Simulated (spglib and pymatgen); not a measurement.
Space group Ia-3 (No. 206); a = b = c = 11.759 Å, α = β = γ = 90.00°

| atom | site | symmetry | x | y | z |
|---|---|---|---|---|---|
| Zn | 48e | 1 | 0.1099 | 0.3579 | 0.1198 |
| As | 8a | .-3. | 0.0000 | 0.0000 | 0.0000 |
| As | 24d | 2.. | 0.0000 | 0.2500 | 0.2593 |

### Question
Which reflections appear in the electron diffraction pattern down [112]?

### Answer
one of each Friedel pair, out to 0.48 1/Å (kinematic intensities, thin crystal, no double diffraction; above 0.5 % of the strongest):

```tsv
hkl	g (1/Å)	d (Å)	I (%)
2 2 -2	0.295	3.395	46
3 1 -2	0.318	3.143	2.2
1 3 -2	0.318	3.143	3.5
4 -4 0	0.481	2.079	100
```

The structure is the DFT-relaxed one (GGA, GGA+U or r2SCAN) of Materials Project entry mp-1196003. Worked out with spglib and pymatgen to 0.01 Å.
